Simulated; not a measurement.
We look at the energy of one form of Cu over another. The value is E(A) − E(B), in meV per atom.

A: Cu (hcp, P6₃/mmc), 2 atoms in the cell; this is a structure built by hand that this text hasn't matched to a measured one; spin state with PBE: run without spin, k-point mesh 30×30×14 on the run's own vectors.
```
Cu
1.0
    2.56224     0.00000     0.00000
   -1.28112     2.21896     0.00000
    0.00000     0.00000     4.20846
Cu
2
Direct
  0.33333   0.66667   0.75000
  0.66667   0.33333   0.25000
```

B: Cu (fcc, Fm-3m), 1 atom in the cell, strained: lattice held at the given values; spin state with PBE: run without spin, k-point mesh 22×22×22 on the run's own vectors.
```yaml
crystal:
  lattice:
    - [2.55619, 0.00000, 0.00000]
    - [1.27810, 2.21373, 0.00000]
    - [1.27810, 0.73791, 2.08712]
  atoms:
    - { symbol: Cu, position: [0.00000, 0.00000, 0.00000] }
```

Computed with an electronic-structure code (plane waves, PAW), its PAW set soft_1, cutoff 420 eV, 500 eV for r2SCAN. The structures are at rest with PBE, within the held lattices; other levels are single points on them. Neutral cells; Fermi-Dirac smearing of at most 0.10 eV in the solids, energies taken to zero width. The lattices are those relaxed with PBE or held as stated, so at other levels the solids can be strained, which adds to the spread. A dispersion term (D3(BJ), or D4 for r2SCAN) was computed beside these levels and is taken off wherever the name lacks it. Space groups of crystals are read within 0.01 Å. No zero-point or thermal terms.

Task: Estimate the value that r2SCAN returns for this input.

Result: 15 meV/atom for A less B, so Cu (fcc, Fm-3m) (B) lies lower.

Task: What do the other levels give, and how wide is the spread?

Result: 
```csv
Level,value (meV/atom),less r2SCAN
PBE,8,-7
```

The levels shown span 7 meV/atom, from PBE (8) to r2SCAN (15).

The program is a quantum-chemistry and plane-wave code.
